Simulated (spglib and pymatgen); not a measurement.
Space group C2/c (No. 15); a = 7.5833 Å, b = 8.0775 Å, c = 7.4789 Å, α = γ = 90.00°, β = 119.50°

| atom | site | symmetry | x | y | z |
|---|---|---|---|---|---|
| Li | 4e | 2 | 0.0000 | 0.6930 | 0.2500 |
| Ta | 4a | -1 | 0.0000 | 0.0000 | 0.0000 |
| Ge | 4e | 2 | 0.0000 | 0.3617 | 0.2500 |
| O | 8f | 1 | 0.0017 | 0.2385 | 0.4430 |
| O | 8f | 1 | 0.3013 | 0.0051 | 0.1506 |
| O | 4e | 2 | 0.0000 | 0.0672 | 0.7500 |

### Question
Which lines does a powder of this crystal give with Co Kα radiation (λ = 1.79026 Å)?

### Answer
Simulated powder pattern, Co Kα, λ = 1.79026 Å (kinematic, ideal powder, no thermal factors, no anomalous dispersion; the 30 strongest lines at most, above 1 %, up to 2θ = 90°):

```json
[
 {"2θ (°)": "20.17", "I/Imax (%)": "78", "hkl": "(110)"},
 {"2θ (°)": "20.35", "I/Imax (%)": "14", "hkl": "(-1 1 1)"},
 {"2θ (°)": "25.61", "I/Imax (%)": "37", "hkl": "(020)"},
 {"2θ (°)": "30.24", "I/Imax (%)": "11", "hkl": "(021)"},
 {"2θ (°)": "30.59", "I/Imax (%)": "100", "hkl": "(-1 1 2)"},
 {"2θ (°)": "31.48", "I/Imax (%)": "60", "hkl": "(200)"},
 {"2θ (°)": "31.93", "I/Imax (%)": "6.6", "hkl": "(002)"},
 {"2θ (°)": "31.95", "I/Imax (%)": "6.5", "hkl": "(-2 0 2)"},
 {"2θ (°)": "41.01", "I/Imax (%)": "9.9", "hkl": "(220)"},
 {"2θ (°)": "41.37", "I/Imax (%)": "16", "hkl": "(022)"},
 {"2θ (°)": "41.39", "I/Imax (%)": "16", "hkl": "(-2 2 2)"},
 {"2θ (°)": "42.08", "I/Imax (%)": "39", "hkl": "(130)"},
 {"2θ (°)": "44.45", "I/Imax (%)": "22", "hkl": "(112)"},
 {"2θ (°)": "44.48", "I/Imax (%)": "22", "hkl": "(-3 1 2)"},
 {"2θ (°)": "48.37", "I/Imax (%)": "8.4", "hkl": "(-1 3 2)"},
 {"2θ (°)": "49.88", "I/Imax (%)": "13", "hkl": "(310)"},
 {"2θ (°)": "57.21", "I/Imax (%)": "14", "hkl": "(-2 0 4)"},
 {"2θ (°)": "62.84", "I/Imax (%)": "8.0", "hkl": "(222)"},
 {"2θ (°)": "62.89", "I/Imax (%)": "24", "hkl": "(042)+(-4 2 2)"},
 {"2θ (°)": "62.90", "I/Imax (%)": "15", "hkl": "(-2 4 2)"},
 {"2θ (°)": "63.39", "I/Imax (%)": "16", "hkl": "(330)"},
 {"2θ (°)": "63.68", "I/Imax (%)": "8.5", "hkl": "(-2 2 4)"},
 {"2θ (°)": "65.71", "I/Imax (%)": "9.3", "hkl": "(400)"},
 {"2θ (°)": "69.56", "I/Imax (%)": "6.5", "hkl": "(150)"},
 {"2θ (°)": "73.50", "I/Imax (%)": "8.6", "hkl": "(-1 3 4)"},
 {"2θ (°)": "73.53", "I/Imax (%)": "8.6", "hkl": "(-3 3 4)"},
 {"2θ (°)": "74.17", "I/Imax (%)": "7.3", "hkl": "(312)"},
 {"2θ (°)": "74.23", "I/Imax (%)": "7.3", "hkl": "(-5 1 2)"},
 {"2θ (°)": "80.70", "I/Imax (%)": "9.6", "hkl": "(242)"},
 {"2θ (°)": "80.73", "I/Imax (%)": "9.5", "hkl": "(-4 4 2)"}
]
```

Coordinates from mp-6478 of the Materials Project (computed, not measured). Analysis: spglib and pymatgen, 0.01 Å.
